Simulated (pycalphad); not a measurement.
Source of the numbers: pycalphad with the COST 507 light-alloy database (1999); pressure 1 atm. No gas phase is included, though pure Zn would boil below 1450 K. These are 1990s assessments: newer ones move some temperatures and phases. Kinetics are ignored, which matters at the lower temperatures.

Molar enthalpy of Cu-0.33Zn (at.%) in equilibrium (SER reference):

| T (K) | H (kJ/mol) | phases |
|---|---|---|
| 1450 | 45.35 | LIQUID |
| 1410 | 44.09 | LIQUID |
| 1370 | 42.84 | LIQUID |
| 1330 | 28.38 | FCC_A1 |
| 1290 | 27.20 | FCC_A1 |
| 1210 | 24.84 | FCC_A1 |
| 1130 | 22.50 | FCC_A1 |
| 1050 | 20.19 | FCC_A1 |
| 970 | 17.90 | FCC_A1 |
| 890 | 15.64 | FCC_A1 |
| 810 | 13.41 | FCC_A1 |
| 730 | 11.20 | FCC_A1 |
| 650 | 9.02 | FCC_A1 |
| 570 | 6.88 | FCC_A1 |
| 490 | 4.77 | FCC_A1 |
| 410 | 2.71 | FCC_A1 |

Cooling from 1370 K to 1330 K, across the freezing range, releases 14.5 kJ/mol, or 227 J/g. The slope is 31 J/(mol K) in the liquid and 30 J/(mol K) just below the solidus, where it includes any heat of precipitation. Liquidus 1357 K, solidus 1356 K. Changes were sought between steps of 40 K, so a narrower field can be missed.

FCC_A1 is fcc.
